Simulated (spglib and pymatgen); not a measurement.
DyCuPbS$_{3}$ in Cmc2₁

```cif
data_Cu4Dy4Pb4S12
_chemical_formula_sum 'Dy4 Cu4 Pb4 S12'
_space_group_name_H-M_alt 'Cmc21'
_space_group_IT_number 36
_space_group_name_Hall 'C 2c -2'
_cell_length_a 3.92947
_cell_length_b 13.08963
_cell_length_c 10.21747
_cell_angle_alpha 90.000
_cell_angle_beta 90.000
_cell_angle_gamma 90.000
loop_
_atom_site_label
_atom_site_type_symbol
_atom_site_symmetry_multiplicity
_atom_site_Wyckoff_symbol
_atom_site_fract_x
_atom_site_fract_y
_atom_site_fract_z
_atom_site_occupancy
Dy1 Dy 4 a 0.00000 0.00343 0.50208 1
Cu1 Cu 4 a 0.00000 0.46764 0.25090 1
Pb1 Pb 4 a 0.00000 0.74785 0.27766 1
S1 S 4 a 0.00000 0.36178 0.06696 1
S2 S 4 a 0.00000 0.36402 0.43441 1
S3 S 4 a 0.00000 0.07366 0.25009 1
```

### Question
Decompose the zone-centre vibrations into irreducible representations and say which are IR or Raman active.

### Answer
Point group mm2, 12 atoms in the primitive cell, 36 modes. Γ = 12A1 + 6A2 + 6B1 + 12B2. Acoustic: A1 + B1 + B2. IR active: 11A1 + 5B1 + 11B2. Raman active: 11A1 + 6A2 + 5B1 + 11B2. Silent: none. (Labels as in phonopy's character tables, standard setting.)

### Question
State what symmetry allows for the dielectric, piezoelectric and elastic tensors.

### Answer
```
Quantity                                                                               Result
------------------------  -------------------------------------------------------------------
Point group                                                                               mm2
Centre of inversion                                                                        no
Chiral (Sohncke) group                                                                     no
Spontaneous polarisation                                                allowed, components z
Dielectric tensor                                       3 independent; non-zero ε11, ε22, ε33
Piezoelectric tensor                          5 independent; non-zero d15, d24, d31, d32, d33
Elastic tensor            9 independent; non-zero C11, C12, C13, C22, C23, C33, C44, C55, C66
```

(Cartesian frame: a along x, b in the xy plane; Voigt indices.)

Structure: Materials Project mp-1225327, relaxed with DFT. (spglib and pymatgen; tolerance 0.01 Å.)
